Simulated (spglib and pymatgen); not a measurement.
# MgPd in Pm-3m

```cif
data_MgPd
_chemical_formula_sum 'Mg1 Pd1'
_space_group_name_H-M_alt 'Pm-3m'
_space_group_IT_number 221
_space_group_name_Hall '-P 4 2 3'
_cell_length_a 3.15538
_cell_length_b 3.15538
_cell_length_c 3.15538
_cell_angle_alpha 90.000
_cell_angle_beta 90.000
_cell_angle_gamma 90.000
loop_
_atom_site_label
_atom_site_type_symbol
_atom_site_symmetry_multiplicity
_atom_site_Wyckoff_symbol
_atom_site_fract_x
_atom_site_fract_y
_atom_site_fract_z
_atom_site_occupancy
Mg1 Mg 1 a 0.00000 0.00000 0.00000 1
Pd1 Pd 1 b 0.50000 0.50000 0.50000 1
```

Decompose the zone-centre vibrations into irreducible representations and say which are IR or Raman active.

Point group m-3m, 2 atoms in the primitive cell, 6 modes. Γ = 2T1u. Acoustic: T1u. IR active: T1u. Raman active: none. Silent: none. (Labels as in phonopy's character tables, standard setting.)

Structure: Materials Project mp-506, relaxed with DFT. Analysis: spglib and pymatgen, 0.01 Å.
